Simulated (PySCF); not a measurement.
Gas-phase reaction: 3 F + 3 Si2H5 = 3 SiH3F + c-Si3H6

Computed with PySCF and rigid-rotor harmonic-oscillator thermochemistry at 1 bar. † marks an energy on the PBE0/def2-TZVP geometry and frequencies; other levels use their own. MP2 freezes the core. Open shells (unrestricted): F (multiplicity 2), Si2H5 (multiplicity 2); the rest are closed-shell singlets. Spin-orbit splitting is ignored; it lowers the true energy and changes the entropy of F. B3LYP is the form with VWN-RPA correlation. Si2H5, c-Si3H6: computed as isolated molecules; such fragments, hydroxides, amides, oligomers or adducts are transient or little studied in the gas. MP2 isn't extrapolated to the basis-set limit.

```
level              ΔH°(298 K), kJ
-----------------  --------------
B3LYP/def2-TZVP†            -1672
BLYP/def2-TZVP†             -1689
M06-2X/def2-TZVP†           -1715
MP2/def2-TZVPP†        (withheld)
PBE/def2-SVP           (withheld)
PBE/def2-TZVP†              -1700
PBE0/def2-SVP†              -1584
PBE0/def2-TZVP         (withheld)
r2SCAN/def2-TZVP†           -1667
LDA/def2-TZVP†         (withheld)
```

**Question.** What belongs in the gaps?

**Answer.** 
- MP2/def2-TZVPP†, ΔH°(298 K), kJ: -1787
- PBE/def2-SVP, ΔH°(298 K), kJ: -1663
- PBE0/def2-TZVP, ΔH°(298 K), kJ: -1642
- LDA/def2-TZVP†, ΔH°(298 K), kJ: -1948
